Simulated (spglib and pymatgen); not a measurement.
**Nd$_{3}$Dy: one structure**

```
CELL_PARAMETERS angstrom
      7.44303     0.00000     0.00000
     -3.72151     6.44585     0.00000
      0.00000     0.00000     5.82470
ATOMIC_POSITIONS crystal
  Nd 0.33513 0.16757 0.75000
  Nd 0.66487 0.83243 0.25000
  Nd 0.16757 0.33513 0.25000
  Nd 0.83243 0.66487 0.75000
  Nd 0.83243 0.16757 0.75000
  Nd 0.16757 0.83243 0.25000
  Dy 0.66667 0.33333 0.25000
  Dy 0.33333 0.66667 0.75000
```

Reduce this cell to its standard setting and name the space group.

Hexagonal, point group 6/mmm, Pearson symbol hP8; the primitive cell holds 8 atoms. Sites, in one of the equivalent choices of origin:

Space group P6₃/mmc (No. 194); a = b = 7.443 Å, c = 5.825 Å, α = β = 90.00°, γ = 120.00°

```
atom  site  symmetry       x       y       z
----  ----  --------  ------  ------  ------
Nd      6h       mm2  0.1676  0.3351  0.2500
Dy      2d      -6m2  0.6667  0.3333  0.2500
```

Structure: Materials Project mp-1186266, relaxed with DFT. (spglib and pymatgen; tolerance 0.01 Å.)
